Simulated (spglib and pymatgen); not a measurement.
Simulated powder pattern, Fe Kα, λ = 1.93735 Å (kinematic, ideal powder, no thermal factors, no anomalous dispersion; the 14 strongest lines at most, above 1 %, up to 2θ = 90°):

| 2θ (°) | I/Imax (%) |
|---|---|
| 28.12 | 23 |
| 28.43 | 34 |
| 31.80 | 21 |
| 39.50 | 18 |
| 40.41 | 100 |
| 41.75 | 22 |
| 42.09 | 12 |
| 51.09 | 13 |
| 58.14 | 13 |
| 58.82 | 16 |
| 60.78 | 14 |
| 66.85 | 19 |
| 74.10 | 12 |
| 75.31 | 21 |

Which structure gives this pattern?
(A) HoScO3, Pnma (No. 62), a = 5.7333 Å, b = 7.9748 Å, c = 5.4375 Å, α = β = γ = 90.00°
(B) Ho3ScO6, R-3, hexagonal axes (No. 148), a = b = 9.3909 Å, c = 10.8930 Å, α = β = 90.00°, γ = 120.00°
(C) ScBiO3, Cc (No. 9), a = 9.9810 Å, b = 5.8942 Å, c = 10.1495 Å, α = γ = 90.00°, β = 108.92°
(D) HoScS3, Pna2₁ (No. 33), a = 6.9919 Å, b = 6.3700 Å, c = 9.5392 Å, α = β = γ = 90.00°

A, HoScO3, Pnma (No. 62), a = 5.7333 Å, b = 7.9748 Å, c = 5.4375 Å, α = β = γ = 90.00°

Other candidates: HoScS3, DFT-relaxed, Materials Project mp-1189393; ScBiO3, DFT-relaxed, Materials Project mp-555313; Ho3ScO6, DFT-relaxed, Materials Project mp-13840.

Coordinates from mp-31121 of the Materials Project (computed, not measured). (spglib and pymatgen; tolerance 0.01 Å.)
